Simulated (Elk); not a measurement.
Elk run on LiCl (I4mm, 2 atoms in the cell): self-consistent single point.

Level of theory: PBEsol, all-electron FP-LAPW, Elk's shipped species files, APW+lo basis with extra local orbitals (Elk).

The change in words: lattice scaled by 0.98; ngridk: 4 4 4 → 8 8 8. Reference geometry:
```
CELL_PARAMETERS angstrom
      0.00000     2.57771     2.57771
      2.57771     0.00000     2.57771
      2.57771     2.57771     0.00000
ATOMIC_POSITIONS crystal
  Li 0.00970 0.00970 0.99030
  Cl 0.50000 0.50000 0.50000
```

Reference input (self-consistent single point, DFT, PBEsol, all-electron FP-LAPW, Elk's shipped species files, APW+lo basis with extra local orbitals): xctype = 22; rgkmax = 7.5; stype = 3; swidth = 0.00183747 Ha; ngridk = 4 4 4; gmaxvr = 14 1/bohr; nxlo = 2; lorbcnd = true; lmaxi = 3. This run's input differs from it in these lines:

```diff
@@ -28,3 +28,3 @@
 scale
-  6.888868921
+  6.751092077
 
@@ -48,3 +48,3 @@
 ngridk
-  4 4 4
+  8 8 8
```

The program printed (abridged):

```
│ Self-consistent loop started │
│ Loop number : 1 │
 total energy                :     -470.886418897
│ Loop number : 2 │
 total energy                :     -470.858314141
RMS change in Kohn-Sham potential (target) :    22.09321121     (  0.1000000000E-05)
Absolute change in total energy (target)   :   0.2810475668E-01 (  0.1000000000E-03)
│ Loop number : 3 │
 total energy                :     -469.620842856
RMS change in Kohn-Sham potential (target) :    11.22621834     (  0.1000000000E-05)
Absolute change in total energy (target)   :    1.244497474     (  0.1000000000E-03)
│ Loop number : 4 │
   [... lines left out ...]
Absolute change in total energy (target)   :   0.1258388996E-03 (  0.1000000000E-03)
│ Loop number : 13 │
 total energy                :     -468.442060457
RMS change in Kohn-Sham potential (target) :   0.1507423234E-05 (  0.1000000000E-05)
Absolute change in total energy (target)   :   0.3447086721E-04 (  0.1000000000E-03)
│ Loop number : 14 │
 total energy                :     -468.442059149
RMS change in Kohn-Sham potential (target) :   0.6258782211E-06 (  0.1000000000E-05)
Absolute change in total energy (target)   :   0.9925664642E-05 (  0.1000000000E-03)
Convergence targets achieved

│ Loop number : 15 │

Energies :
 Fermi                       :     0.638122648981E-01
 total energy                :     -468.442058710

Density of states at Fermi energy :   0.5442356797E-07
 (states/Hartree/unit cell)

Estimated indirect band gap :   0.2311587426
 from k-point      1 to k-point      1
Estimated direct band gap   :   0.2311587426
 at k-point      1

Charges :
 core                        :    10.00000000
 valence                     :    10.00000000
 interstitial                :    2.189750580
 muffin-tins (core leakage)
  species :    1 (Li)
   atom    1                 :    2.119299836     (   0.000000000    )
  species :    2 (Cl)
   atom    1                 :    15.69094958     (  0.1562460886E-04)
 total in muffin-tins        :    17.81024942
 total calculated charge     :    19.99947144
 total charge                :    20.00000000
 error                       :   0.5285638293E-03

│ Self-consistent loop stopped │
```

The run converged in 15 iterations. The count includes the last loop, which Elk runs after its targets are met. Against the reference run the free energy drops by 4.7 meV/atom and the gap on the mesh goes from 5.938 to 6.290 eV.

The starting cell has typed, rounded lattice constants, without a prior relaxation at this level. Its lattice was rescaled by up to half a per cent. One atom was moved a little off its site on purpose. For this run, on top of that: lattice scaled by 0.98. Values depend on the basis (sphere radii, cutoffs, local orbitals), which need not be converged.
